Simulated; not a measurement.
Band structure of KSrCO3F (P1, 7 atoms in the cell).

```yaml
crystal:
  lattice:
    - [5.31426, 0.00000, 0.00000]
    - [-2.65713, 4.60228, 0.00000]
    - [0.00000, 0.00000, 4.76639]
  atoms:
    - { symbol: K, position: [0.66020, 0.33864, 0.00124] }
    - { symbol: Sr, position: [0.32687, 0.65793, 0.50643] }
    - { symbol: C, position: [0.00301, 0.99163, 0.49382] }
    - { symbol: O, position: [0.86912, 0.72159, 0.49650] }
    - { symbol: O, position: [0.85804, 0.13483, 0.50003] }
    - { symbol: O, position: [0.28955, 0.14982, 0.49477] }
    - { symbol: F, position: [0.32655, 0.67224, 0.00723] }
```

Method: LDA (PW92), PAW files made with PBE (plane waves).

Settings: kpoints.mp_grid.grid = 4 4 4; hamiltonian.xc = lda; hamiltonian.pseudopotentials = {kind: paw} (the program's default PAW files); scf.occupations.method = fermi_dirac; scf.occupations.width = 0.02 eV; kpoints.band_path.npoints = 8.

The starting cell comes from a database of computed structures (which also holds hypothetical and non-ambient phases and stackings), without a prior relaxation at this level. Its atoms were displaced at random from the sites of space group no. 187.

**Question.** Predict the gap along the standard path and the places of the band edges.

**Answer.** The gap along the path is 3.72 eV, direct at Γ to within 0.01 eV.

Levels in eV from the top of the valence band on the path, bands 21 to 28:
| point | 21 | 22 | 23 | 24 | 25 | 26 | 27 | 28 |
|---|---|---|---|---|---|---|---|---|
| Γ | -1.49 | -1.36 | -1.20 | 0.00 | 3.72 | 5.65 | 6.42 | 6.61 |
| M | -1.67 | -1.56 | -1.26 | -0.56 | 5.29 | 5.57 | 6.34 | 6.78 |
| K | -1.81 | -1.68 | -1.26 | -0.61 | 5.31 | 5.55 | 6.87 | 7.09 |
| A | -1.50 | -1.37 | -1.18 | 0.00 | 4.89 | 5.80 | 6.72 | 6.78 |
| L | -1.72 | -1.58 | -1.28 | -0.57 | 5.65 | 6.55 | 7.26 | 7.37 |
| H | -1.79 | -1.70 | -1.27 | -0.61 | 5.78 | 6.83 | 7.02 | 7.53 |

Keys are those of the program.
